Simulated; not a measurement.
## A single-molecule junction: trans-(CH=CH)2 chain with isocyanide ends, between Au atomic chains

Where do the molecule's levels lie against the Fermi level, and what passes?

Main program and level: unnamed code; DFT PBE, plane waves, PAW; relaxation of a junction, electrodes held but for their tips, in the first sound run; inputs show where later runs differ.

### 1. The structure

The cell holds 24 atoms: 12 Au, 6 C, 2 N and 4 H. Its edges and angles: a = 10.390 Å, b = 7.000 Å, c = 40.975 Å, α = 90.0°, β = 90.0°, γ = 90.0°. Electrodes: Au atomic chain; the apex atoms were set 12.375 Å apart; the free molecule is [C-]#[N+]/C=C/C=C/[N+]#[C-]. Regions: lower lead, 6 atoms (6 Au); bridge, 12 atoms (6 C, 2 N and 4 H); upper lead, 6 atoms (6 Au). Vacuum lies along a and b. The structure is stacked along c, and the current runs across the ab planes.

### 2. Relaxing the junction

The bridge and the electrodes' tips relax, while 8 atoms stay at the lead's spacing, so that the ends still repeat as a lead. A lower cutoff serves here, since only the geometry is wanted.

The input, input.yaml:

```yaml
crystal:
  lattice:
    - [10.39, 0.0, 0.0]
    - [0.0, 7.0, 0.0]
    - [0.0, 0.0, 40.9749304938]
  atoms:
    - { symbol: Au, position: [0.499999436, 0.500000285, 0.0] }
    - { symbol: Au, position: [0.499999436, 0.500000285, 0.063453433] }
    - { symbol: Au, position: [0.499999436, 0.500000285, 0.126906866] }
    - { symbol: Au, position: [0.499999436, 0.500000285, 0.190360299] }
    - { symbol: Au, position: [0.499999436, 0.500000285, 0.253813731] }
    - { symbol: Au, position: [0.499999436, 0.500000285, 0.317267164] }
    - { symbol: C, position: [0.462517023, 0.500000329, 0.366018729] }
    - { symbol: "N", position: [0.440962386, 0.500000354, 0.394053804] }
    - { symbol: C, position: [0.413217561, 0.500000275, 0.429186651] }
    - { symbol: C, position: [0.509944188, 0.500000219, 0.450821706] }
    - { symbol: C, position: [0.490055864, 0.499999917, 0.485724886] }
    - { symbol: C, position: [0.58678239, 0.499999928, 0.507359975] }
    - { symbol: "N", position: [0.559037269, 0.499999924, 0.542492805] }
    - { symbol: C, position: [0.537482348, 0.500000055, 0.570527863] }
    - { symbol: H, position: [0.312984864, 0.500000186, 0.436575801] }
    - { symbol: H, position: [0.608606374, 0.500000342, 0.441852309] }
    - { symbol: H, position: [0.391393639, 0.499999646, 0.494694264] }
    - { symbol: H, position: [0.687015136, 0.500000118, 0.499970877] }
    - { symbol: Au, position: [0.499999436, 0.500000285, 0.619279403] }
    - { symbol: Au, position: [0.499999436, 0.500000285, 0.682732836] }
    - { symbol: Au, position: [0.499999436, 0.500000285, 0.746186269] }
    - { symbol: Au, position: [0.499999436, 0.500000285, 0.809639701] }
    - { symbol: Au, position: [0.499999436, 0.500000285, 0.873093134] }
    - { symbol: Au, position: [0.499999436, 0.500000285, 0.936546567] }
kpoints:
  mp_grid: { grid: [1, 1, 1] }
scf:
  occupations: { method: fermi_dirac, width: 0.1 }
hamiltonian:
  xc: pbe
relax:
  constraints: [{ sites: [0, 1, 2, 3, 20, 21, 22, 23] }]
  f_tol: 0.07
  max_steps: 30
basis:
  ecutwfc: "340 eV"
```

On the command line:

```sh
dft run input.yaml --threads 8 --pin off --max-ram 16384MiB --backend cpu --events-out ev --progress --plain --runs-dir out
```

Numbers of over 12 decimals in the logs are rounded to 6 here.

What it wrote:

```text
Warning: the atoms were moved onto the symmetric positions of the space group found under crystal.symmetry.tolerance 1.0e-5 (fractional; no operation is sought that the atoms, as they stand in a round, miss by more than twice it, and no atom is moved by as much as it), and the run uses the moved positions. Before a round's move an operation carried an atom to 8.41e-6 Å from where it should land, the largest such dist [...]
Warning: basis.ecutwfc = 340 eV is below the records' recommended 420 eV, and the density's cutoff is lower with it unless basis.ecutrho_ratio is high enough to keep the records' density cutoff: compare with a run at a higher cutoff
Engine: dft, aarch64-unknown-linux-gnu
Pseudopotentials: kind: paw
Pseudopotential: Au, paw, valence charge 19, recommended cutoff 420 eV (normal), Au.paw
Pseudopotential: C, paw, valence charge 4, recommended cutoff 420 eV (normal), C.paw
Pseudopotential: N, paw, valence charge 5, recommended cutoff 420 eV (normal), N.paw
Pseudopotential: H, paw, valence charge 1, recommended cutoff 420 eV (normal), H.paw
Functional definition: PBE
  parameter kappa = 0.804
  parameter beta = 0.066725
  exchange = pbe_x(kappa = kappa, mu = beta*pi^2/3)
  correlation = pbe_c(beta = beta)
Crystal: 24 atoms, lattice volume = 2980.107 Å³
Basis set: ecut = 340 eV, 42425 PW (Γ), exchange–correlation on 128×90×500 points (8 copies of the dense FFT grid, shifted against one another)
Bands: 160, of which v1, the nominal top of the filled ones, is band 133 counted from 1 (132 counted from 0)
Symmetry: 4 space group operations
Space group: P2/m (ITA 10), of the structure as read, at distance tolerance 1.4e-4 Å
k-points: 1
Non-local potential: Au, projectors of the file, l = 0: 3, l = 1: 2, l = 2: 2, l = 3: 1
Non-local potential: C, projectors of the file, l = 0: 2, l = 1: 2, l = 2: 1
Non-local potential: N, projectors of the file, l = 0: 2, l = 1: 2, l = 2: 1
Non-local potential: H, projectors of the file, l = 0: 2, l = 1: 1
PAW form: soft (Blöchl's): semilocal exchange-correlation on the pseudo side does not see the compensation charge
PAW one-centre angular grid: Au, 590 points (default); XC on 64 Gauss nodes
PAW one-centre angular grid: C, 110 points (default); XC on 64 Gauss nodes
PAW one-centre angular grid: N, 110 points (default); XC on 64 Gauss nodes
PAW one-centre angular grid: H, 110 points (default); XC on 64 Gauss nodes
Initial density: superposition of atomic densities (neutral atoms: chi_scale 0, normalization atom), corrected by the library's trained network
Initial wavefunctions: pseudopotential atomic-orbital guess
Functional: x = pbe(κ = 0.804, μ = 0.219515), c = pbe(β = 0.066725)
SCF iter   1: F=—  HF=-160109.169775 eV  |F-HF|=—  |Δ(HF+E_count)|=         —  Δρ=4.29e-3  dr2=4.10e0  ethr=1.77e-3  ⟨swp⟩=9.0  Hψ=635  notcnv=0  defer=9
preconditioner: auto → LDOS  [insulator: Δε(μ)=0.403 eV  Ē_g=7.031 eV  σ=0.100 eV  W_gap=0.73  n_scr=288 (ndim 8)  ℏωp=8.8 eV  f_vac=0.764  D(μ)=7.41/eV (n_scr^D=14)  ε∞_Penn≈2.6  β→1.0]
SCF iter   2: F=—  HF=-160110.291833 eV  |F-HF|=—  |Δ(HF+E_count)|=    1.12e0  Δρ=1.22e-2  dr2=3.91e1  ethr=1.54e-3  ⟨swp⟩=5.0  Hψ=306  notcnv=0  defer=13  recentre
SCF iter   3: F=—  HF=-160108.818188 eV  |F-HF|=—  |Δ(HF+E_count)|=    1.47e0  Δρ=2.93e-3  dr2=2.45e0  ethr=1.54e-3  ⟨swp⟩=4.0  Hψ=321  notcnv=0  defer=6
SCF iter   4: F=—  HF=-160108.487787 eV  |F-HF|=—  |Δ(HF+E_count)|=   3.30e-1  Δρ=1.85e-3  dr2=1.09e0  ethr=9.20e-4  ⟨swp⟩=2.0  Hψ=187  notcnv=0  defer=10
SCF iter   5: F=—  HF=-160108.345482 eV  |F-HF|=—  |Δ(HF+E_count)|=   1.42e-1  Δρ=1.24e-3  dr2=4.32e-1  ethr=4.09e-4  ⟨swp⟩=2.0  Hψ=264  notcnv=0  defer=17
SCF iter   6: F=—  HF=-160108.288125 eV  |F-HF|=—  |Δ(HF+E_count)|=   5.74e-2  Δρ=6.17e-4  dr2=9.63e-2  ethr=1.62e-4  ⟨swp⟩=2.0  Hψ=230  notcnv=0  defer=17
SCF iter   7: F=—  HF=-160108.280863 eV  |F-HF|=—  |Δ(HF+E_count)|=   7.26e-3  Δρ=2.37e-4  dr2=2.75e-3  ethr=3.62e-5  ⟨swp⟩=4.0  Hψ=284  notcnv=0  defer=12
SCF iter   8: F=—  HF=-160108.285606 eV  |F-HF|=—  |Δ(HF+E_count)|=   4.74e-3  Δρ=4.19e-4  dr2=5.81e-2  ethr=1.03e-6  ⟨swp⟩=2.0  Hψ=248  notcnv=0  defer=12
SCF iter   9: F=—  HF=-160108.280897 eV  |F-HF|=—  |Δ(HF+E_count)|=   4.71e-3  Δρ=1.01e-4  dr2=1.59e-3  ethr=1.03e-6  ⟨swp⟩=2.0  Hψ=235  notcnv=0  defer=12
SCF iter  10: F=—  HF=-160108.283000 eV  |F-HF|=—  |Δ(HF+E_count)|=   2.10e-3  Δρ=2.70e-4  dr2=2.55e-2  ethr=5.96e-7  ⟨swp⟩=2.0  Hψ=270  notcnv=0  defer=12  recentre
SCF iter  11: F=—  HF=-160108.281079 eV  |F-HF|=—  |Δ(HF+E_count)|=   1.92e-3  Δρ=5.02e-5  dr2=7.39e-4  ethr=5.96e-7  ⟨swp⟩=2.0  Hψ=230  notcnv=0  defer=12
SCF iter  12: F=-160108.280977 eV  HF=-160108.281051 eV  |F-HF|=7.49e-5  |Δ(HF+E_count)|=   2.72e-5  Δρ=2.13e-5  dr2=8.40e-5  ethr=3.76e-8  ⟨swp⟩=3.0  Hψ=474  notcnv=0
SCF 1 converged in 12 iterations: F = -160108.280977 eV  dr2 = 8.40e-5
  greatest PAW one-centre occupation: 1.001 electrons in one spin orbital (limit 2), on the Au atom at site 18 (counted from 0), in its partial waves of l = 0
relax step   1: F+E_penalty+E_count = -160108.28097662 eV  Δ(F+E_penalty+E_count) = +0.000e0 eV  max|allowed force component| = 3.735e0 eV/Å  Δτ_max = 0.0000 Å  (12 SCF iters, dr2 threshold 1.00e-4 eV, accepted)
Initial density: handed on by an earlier stage of this run
Initial wavefunctions: those handed on with the density
iter 1 solved again at ethr=2.31e-4 eV; its pass at ethr=3.10e-3 eV (dr2=6.15e-1 eV) is discarded
SCF iter   1: F=—  HF=-160108.922616 eV  |F-HF|=—  |Δ(HF+E_count)|=         —  Δρ=4.54e-3  dr2=6.90e-1  ethr=2.31e-4  ⟨swp⟩=1.0  Hψ=535  notcnv=0  defer=14
preconditioner: auto → LDOS  [insulator: Δε(μ)=0.258 eV  Ē_g=6.666 eV  σ=0.100 eV  W_gap=0.53  n_scr=288 (ndim 8)  ℏωp=8.8 eV  f_vac=0.767  D(μ)=13.17/eV (n_scr^D=28)  ε∞_Penn≈2.7  β→1.0]
SCF iter   2: F=—  HF=-160108.978165 eV  |F-HF|=—  |Δ(HF+E_count)|=   5.55e-2  Δρ=4.41e-3  dr2=7.82e-1  ethr=2.31e-4  ⟨swp⟩=3.0  Hψ=377  notcnv=0  defer=14
SCF iter   3: F=—  HF=-160108.794792 eV  |F-HF|=—  |Δ(HF+E_count)|=   1.83e-1  Δρ=6.89e-4  dr2=1.73e-2  ethr=2.31e-4  ⟨swp⟩=3.0  Hψ=320  notcnv=0  defer=13
SCF iter   4: F=—  HF=-160108.794038 eV  |F-HF|=—  |Δ(HF+E_count)|=   7.54e-4  Δρ=3.31e-4  dr2=4.32e-3  ethr=6.49e-6  ⟨swp⟩=2.0  Hψ=203  notcnv=0  defer=13
SCF iter   5: F=—  HF=-160108.793825 eV  |F-HF|=—  |Δ(HF+E_count)|=   2.13e-4  Δρ=8.88e-5  dr2=6.86e-4  ethr=1.63e-6  ⟨swp⟩=2.0  Hψ=196  notcnv=0  defer=13
SCF iter   6: F=—  HF=-160108.794001 eV  |F-HF|=—  |Δ(HF+E_count)|=   1.76e-4  Δρ=3.49e-5  dr2=1.82e-4  ethr=2.58e-7  ⟨swp⟩=2.0  Hψ=216  notcnv=0  defer=13
[...]
SCF iter   7: F=-160108.928695 eV  HF=-160108.928698 eV  |F-HF|=2.55e-6  |Δ(HF+E_count)|=   3.20e-5  Δρ=8.26e-6  dr2=6.44e-6  ethr=1.58e-8  ⟨swp⟩=4.0  Hψ=473  notcnv=0
SCF 3 converged in 7 iterations: F = -160108.928695 eV  dr2 = 6.44e-6
  greatest PAW one-centre occupation: 1.001 electrons in one spin orbital (limit 2), on the Au atom at site 5 (counted from 0), in its partial waves of l = 0
relax step   3: F+E_penalty+E_count = -160108.92869509 eV  Δ(F+E_penalty+E_count) = -1.346e-1 eV  max|allowed force component| = 5.512e-1 eV/Å  Δτ_max = 0.0826 Å  (7 SCF iters, dr2 threshold 1.00e-4 eV, accepted)
[... from here on, the SCF cycles and remarks between the steps are left out ...]
relax step   4: F+E_penalty+E_count = -160108.99586317 eV  Δ(F+E_penalty+E_count) = -6.717e-2 eV  max|allowed force component| = 2.673e-1 eV/Å  Δτ_max = 0.2000 Å  (7 SCF iters, dr2 threshold 2.76e-5 eV, accepted)
relax step   5: F+E_penalty+E_count = -160109.05996852 eV  Δ(F+E_penalty+E_count) = -6.411e-2 eV  max|allowed force component| = 2.933e-1 eV/Å  Δτ_max = 0.1943 Å  (8 SCF iters, dr2 threshold 6.49e-6 eV, accepted)
relax step   6: F+E_penalty+E_count = -160109.12010621 eV  Δ(F+E_penalty+E_count) = -6.014e-2 eV  max|allowed force component| = 2.976e-1 eV/Å  Δτ_max = 0.2000 Å  (7 SCF iters, dr2 threshold 2.02e-5 eV, accepted)
relax step   7: F+E_penalty+E_count = -160109.14866705 eV  Δ(F+E_penalty+E_count) = -2.856e-2 eV  max|allowed force component| = 2.295e-1 eV/Å  Δτ_max = 0.1947 Å  (6 SCF iters, dr2 threshold 8.86e-5 eV, accepted)
relax step   8: F+E_penalty+E_count = -160109.14630725 eV  Δ(F+E_penalty+E_count) = +2.360e-3 eV  max|allowed force component| = 8.349e-1 eV/Å  Δτ_max = 0.0981 Å  (6 SCF iters, dr2 threshold 3.13e-5 eV, rejected (line search))
relax step   9: F+E_penalty+E_count = -160109.16102658 eV  Δ(F+E_penalty+E_count) = -1.236e-2 eV  max|allowed force component| = 5.951e-2 eV/Å  Δτ_max = 0.0483 Å  (8 SCF iters, accepted)
relax step  10: F+E_penalty+E_count = -160109.16622658 eV  Δ(F+E_penalty+E_count) = -5.200e-3 eV  max|allowed force component| = 9.039e-2 eV/Å  Δτ_max = 0.0856 Å  (9 SCF iters, accepted)
SCF iter   1: F=—  HF=-160109.170744 eV  |F-HF|=—  |Δ(HF+E_count)|=         —  Δρ=1.01e-3  dr2=1.61e-2  ethr=5.72e-5  ⟨swp⟩=3.0  Hψ=376  notcnv=0  defer=13
preconditioner: auto → LDOS  [insulator: Δε(μ)=0.294 eV  Ē_g=6.689 eV  σ=0.100 eV  W_gap=0.60  n_scr=288 (ndim 8)  ℏωp=8.8 eV  f_vac=0.767  D(μ)=11.35/eV (n_scr^D=24)  ε∞_Penn≈2.7  β→1.0]
SCF iter   2: F=—  HF=-160109.168558 eV  |F-HF|=—  |Δ(HF+E_count)|=   2.19e-3  Δρ=4.30e-4  dr2=6.70e-3  ethr=6.05e-6  ⟨swp⟩=3.0  Hψ=309  notcnv=0  defer=13
SCF iter   3: F=—  HF=-160109.166245 eV  |F-HF|=—  |Δ(HF+E_count)|=   2.31e-3  Δρ=7.93e-5  dr2=3.14e-4  ethr=2.52e-6  ⟨swp⟩=3.0  Hψ=232  notcnv=0  defer=13
SCF iter   4: F=—  HF=-160109.166231 eV  |F-HF|=—  |Δ(HF+E_count)|=   1.41e-5  Δρ=3.28e-5  dr2=6.07e-5  ethr=1.18e-7  ⟨swp⟩=2.0  Hψ=269  notcnv=0  defer=13
SCF iter   5: F=—  HF=-160109.166484 eV  |F-HF|=—  |Δ(HF+E_count)|=   2.53e-4  Δρ=8.64e-6  dr2=2.80e-6  ethr=2.28e-8  ⟨swp⟩=2.0  Hψ=233  notcnv=0  defer=13
SCF iter   6: F=—  HF=-160109.166484 eV  |F-HF|=—  |Δ(HF+E_count)|=   4.78e-7  Δρ=3.74e-6  dr2=5.63e-7  ethr=1.05e-9  ⟨swp⟩=2.0  Hψ=265  notcnv=0  defer=13
SCF iter   7: F=—  HF=-160109.166485 eV  |F-HF|=—  |Δ(HF+E_count)|=   3.43e-7  Δρ=1.31e-6  dr2=1.00e-7  ethr=2.12e-10  ⟨swp⟩=2.0  Hψ=185  notcnv=0  defer=13
SCF iter   8: F=-160109.166485 eV  HF=-160109.166485 eV  |F-HF|=2.41e-8  |Δ(HF+E_count)|=   1.41e-7  Δρ=6.94e-7  dr2=3.84e-8  ethr=3.76e-11  ⟨swp⟩=4.0  Hψ=480  notcnv=0
SCF 11 converged in 8 iterations: F = -160109.166485 eV  dr2 = 3.84e-8
relax step  11: F+E_penalty+E_count = -160109.16648479 eV  Δ(F+E_penalty+E_count) = -2.582e-4 eV  max|allowed force component| = 2.475e-2 eV/Å  Δτ_max = 0.0248 Å  (8 SCF iters, accepted)
SCF converged after 8 iterations
Free energy (F): -160109.166485 eV
Harris-Foulkes:  -160109.166485 eV  (|F-HF|=2.41e-8)
Internal energy: -160108.758001 eV  (E = F + TS)
E sigma→0 (E₀):  -160108.962243 eV
Entropy (-TS):   -0.408484 eV (-17.020 meV/atom)
Fermi energy:    -3.454328 eV
--- Per-component energies (eV) ---
  E_band       = -7963.855188
  E_kinetic    = 8108.945213
  E_local      = -86694.650866  (includes V_loc(G=0)·N_el)
  E_nonlocal   = 1152.796839
  E_hartree    = 38860.461454
  E_xc         = -3147.835000
  E_vxc        = -3810.366939  (∫ρ·V_xc dr)
  E_paw        = -117341.985472  (= ΣΔE_a)
  E_vpaw       = -4441.541401  (= ΣTr[D̂ρ^β])
  E_aug_tail   = 0.036521  (compensation charges beyond the density's cutoff)
  E_ewald      = -1046.526689
  E_smearing   = -0.408484  (= −TS)
  E_closure    = -0.000000  (closes the sum)
  Σ components = -160109.166485   (vs F -160109.166485, Δ=0.00e0)
--- Forces (eV/Å), atoms counted from 1 ---
  atom   1  Au     0.00869870     0.00000000     0.04856401
  atom   2  Au     0.03134440    -0.00000000    -0.11512886
  atom   3  Au     0.04132011     0.00000000     0.23610034
  atom   4  Au    -0.08292000    -0.00000000     0.38287178
  atom   5  Au     0.00892794     0.00000000     0.00375398
  atom   6  Au    -0.01698656     0.00000000    -0.00308528
  atom   7  C      0.02111670     0.00000000    -0.01517729
  atom   8  N     -0.01197702    -0.00000000     0.01833319
  atom   9  C      0.00042328     0.00000000     0.01799382
  atom  10  C      0.02474789     0.00000000    -0.00056946
  atom  11  C     -0.02474789     0.00000000     0.00056946
  atom  12  C     -0.00042328     0.00000000    -0.01799382
  atom  13  N      0.01197702    -0.00000000    -0.01833319
  atom  14  C     -0.02111670    -0.00000000     0.01517729
  atom  15  H      0.00554586    -0.00000000    -0.00160975
  atom  16  H     -0.00678365     0.00000000    -0.00804534
  atom  17  H      0.00678365     0.00000000     0.00804534
  atom  18  H     -0.00554586     0.00000000     0.00160975
  atom  19  Au     0.01698656     0.00000000     0.00308528
  atom  20  Au    -0.00892794    -0.00000000    -0.00375398
  atom  21  Au     0.08292000     0.00000000    -0.38287178
  atom  22  Au    -0.04132011     0.00000000    -0.23610034
  atom  23  Au    -0.03134440     0.00000000     0.11512886
  atom  24  Au    -0.00869870    -0.00000000    -0.04856401
  max |Σ_I F_I| component: 8.33e-17 eV/Å
--- Relaxed structure (11 steps of the walk, 10 accepted, 0 SCFs on fresh bases) ---
  F+E_penalty+E_count = -160109.16648479 eV   max|allowed force component| = 2.475e-2 eV/Å
  atoms:
    - { symbol: Au, position: [0.5, 0.500000, 1.1208333301991152e-8] }
    - { symbol: Au, position: [0.5, 0.500000, 0.063453] }
    - { symbol: Au, position: [0.5, 0.500000, 0.126907] }
    - { symbol: Au, position: [0.5, 0.500000, 0.190360] }
    - { symbol: Au, position: [0.575536, 0.500000, 0.254780] }
    - { symbol: Au, position: [0.524719, 0.500000, 0.316665] }
    - { symbol: C, position: [0.501429, 0.500000, 0.364044] }
    - { symbol: N, position: [0.489858, 0.500000, 0.392933] }
    - { symbol: C, position: [0.447564, 0.500000, 0.424678] }
    - { symbol: C, position: [0.524537, 0.500000, 0.451823] }
    - { symbol: C, position: [0.475463, 0.500000, 0.484723] }
    - { symbol: C, position: [0.552436, 0.500000, 0.511868] }
    - { symbol: N, position: [0.510142, 0.500000, 0.543614] }
    - { symbol: C, position: [0.498571, 0.500000, 0.572502] }
    - { symbol: H, position: [0.342584, 0.500000, 0.426934] }
    - { symbol: H, position: [0.629040, 0.500000, 0.448449] }
    - { symbol: H, position: [0.370960, 0.500000, 0.488098] }
    - { symbol: H, position: [0.657416, 0.500000, 0.509613] }
    - { symbol: Au, position: [0.475281, 0.500000, 0.619882] }
    - { symbol: Au, position: [0.424464, 0.500000, 0.681766] }
    - { symbol: Au, position: [0.5, 0.500000, 0.746186] }
    - { symbol: Au, position: [0.5, 0.500000, 0.809640] }
    - { symbol: Au, position: [0.5, 0.500000, 0.873093] }
    - { symbol: Au, position: [0.5, 0.500000, 0.936547] }
```

The job ended after 66 s (8 threads of Arm Neoverse N1, shared host; peak memory 1.7 GiB; 7.8 min of CPU time).

The steps of the relaxation:

```csv
step,energy less that of the first step (eV),largest force component (eV/Å)
1,0.0000,3.7349
2,-0.5131,1.8286
3,-0.6477,0.5512
4,-0.7149,0.2673
5,-0.7790,0.2933
6,-0.8391,0.2976
7,-0.8677,0.2295
8,-0.8653,0.8349
9,-0.8801,0.0595
10,-0.8853,0.0904
11,-0.8855,0.0247
```

Relaxation step 8 was tried and not accepted.

The run keeps the 4 symmetry operations that it works with, so distortions that break them were not tested.

The atoms that moved most (Å):

```csv
atom,dx,dy,dz,length
Au5,0.785,0.000,0.040,0.786
Au20,-0.785,0.000,-0.040,0.786
N8,0.508,0.000,-0.046,0.510
N13,-0.508,0.000,0.046,0.510
H15,0.308,0.000,-0.395,0.501
H18,-0.308,0.000,0.395,0.501
C7,0.404,0.000,-0.081,0.412
C14,-0.404,0.000,0.081,0.412
```

This step gave:

```yaml
energy_at_zero_smearing: -160108.9622 eV
```

The largest force component on a free atom ends at 0.025 eV/Å, under the limit of 0.07. The apex atoms end 12.43 Å apart, and their nearest bridge atoms lie at 1.96 Å (Au–C) and 1.96 Å (Au–C).

(Part 1 of 3 ends here.)

[Logs are printed without paths, hosts, clocks, repeated set-up lines and the standing remarks that a program may print on its own settings, such as how far it seeks lower states.]

[Hosts, paths, dates, database ids (printed as entryN), source tags and the programs' standing remarks are cut or masked in the printed files.]
